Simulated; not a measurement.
Unnamed-code run on KZnF3 (P4mm, 5 atoms in the cell): self-consistent single point.

Computed with PBE (plane waves, PAW; the unnamed code).

The change in words: lattice scaled by 0.98; kpoints.mp_grid.grid: 6 6 6 → 5 5 5. Reference geometry:
```
CELL_PARAMETERS angstrom
      4.06215     0.00000     0.00000
      0.00000     4.06215     0.00000
      0.00000     0.00000     4.06215
ATOMIC_POSITIONS crystal
  K  0.00000 0.00000 0.01231
  Zn 0.50000 0.50000 0.50000
  F  0.50000 0.00000 0.50000
  F  0.00000 0.50000 0.50000
  F  0.50000 0.50000 0.00000
```

Reference input (self-consistent single point, DFT, PBE, plane waves, default PAW files): basis.ecutwfc = 420 eV; kpoints.mp_grid.grid = 6 6 6; hamiltonian.xc = pbe; hamiltonian.pseudopotentials = {kind: paw} (the program's default PAW files); scf.occupations.method = fermi_dirac; scf.occupations.width = 0.01 eV. This run's input differs from it in these lines:

Input for the unnamed code:
```diff
@@ -2,5 +2,5 @@
   lattice:
-    - [4.062150, 0.000000, 0.000000]
-    - [0.000000, 4.062150, 0.000000]
-    - [0.000000, 0.000000, 4.062150]
+    - [3.980907, 0.000000, 0.000000]
+    - [0.000000, 3.980907, 0.000000]
+    - [0.000000, 0.000000, 3.980907]
   atoms:
@@ -15,3 +15,3 @@
   mp_grid:
-    grid: [6, 6, 6]
+    grid: [5, 5, 5]
 hamiltonian:
```

The program printed (abridged):

```
SCF iter   1: F=—  HF=-7286.108092 eV  |F-HF|=—  |Δ(HF+E_count)|=         —  Δρ=5.62e-4  dr2=9.13e-5  ethr=1.77e-3  ⟨swp⟩=6.5  Hψ=2314  notcnv=0
all-band conjugate gradients solve this SCF's bands
preconditioner: auto → Resta (q_TF=auto, 2.549 Å⁻¹)
SCF iter   2: F=—  HF=-7286.107873 eV  |F-HF|=—  |Δ(HF+E_count)|=   2.19e-4  Δρ=3.27e-4  dr2=5.55e-5  ethr=2.17e-7  ⟨swp⟩=2.3  Hψ=1111  notcnv=0  defer=13
   [... lines left out ...]
SCF iter   4: F=—  HF=-7286.107998 eV  |F-HF|=—  |Δ(HF+E_count)|=   6.01e-6  Δρ=7.09e-5  dr2=2.16e-6  ethr=3.66e-8  ⟨swp⟩=2.1  Hψ=737  notcnv=0  defer=13
iter 5 did not close the SCF: its close was put off for the readings that it lacked (scf_convergence_deferred on its scf_iter line)
SCF iter   5: F=-7286.107998 eV  HF=-7286.107998 eV  |F-HF|=7.01e-8  |Δ(HF+E_count)|=   5.59e-7  Δρ=1.48e-5  dr2=9.01e-8  ethr=5.15e-9  ⟨swp⟩=2.2  Hψ=771  notcnv=0  defer=13
SCF iter   6: F=-7286.107998 eV  HF=-7286.107998 eV  |F-HF|=2.89e-8  |Δ(HF+E_count)|=   1.10e-7  Δρ=8.56e-6  dr2=3.06e-8  ethr=2.15e-10  ⟨swp⟩=4.9  Hψ=1905  notcnv=0
SCF 1 converged in 6 iterations: F = -7286.107998 eV  dr2 = 3.06e-8
Free energy (F): -7286.107998 eV
Internal energy: -7286.107998 eV  (E = F + TS)
E sigma→0 (E₀):  -7286.107998 eV
Fermi energy:    6.940025 eV
--- Forces (eV/Å), atoms counted from 1 ---
  atom   1  K      0.00000000     0.00000000    -0.11885445
  atom   2  Zn     0.00000000     0.00000000     0.05578290
  atom   3  F      0.00000000     0.00000000     0.02682000
  atom   4  F      0.00000000     0.00000000     0.02682000
  atom   5  F     -0.00000000     0.00000000     0.00943620
--- Stress (GPa, compression-positive) ---
        9.820359       0.000000      -0.000000
        0.000000       9.820359       0.000000
       -0.000000       0.000000       9.812866
  P = ⅓ Tr σ = 9.8179 GPa (98.179 kbar)
  The stress holds the Pulay correction. Without it, at fixed plane waves, as pw.x and ABINIT print it: P = 9.1779 GPa
```

The run converged in 6 iterations. Against the reference run the free energy goes up by 32.6 meV/atom, the pressure goes from 3.78 to 9.82 GPa, the largest force goes from 0.092 to 0.119 eV/Å and the gap on the mesh goes from 3.839 to 4.228 eV. The full log also holds: “iter 5 did not close the SCF: its close was put off for the readings that it lacked (scf_convergence_deferred on its scf_iter line)”.

The starting cell has typed, rounded lattice constants, without a prior relaxation at this level. Its lattice was rescaled by up to half a per cent. One atom was moved a little off its site on purpose. For this run, on top of that: lattice scaled by 0.98. With a pressure of about 10 GPa the cell is away from its equilibrium volume at this level. The unnamed code's pressure includes its estimate of the finite-basis (Pulay) stress. Without the estimate this run gives 9.18 GPa. Another mesh or the band path of this cell gives a smaller gap, so this value is not converged in the mesh.
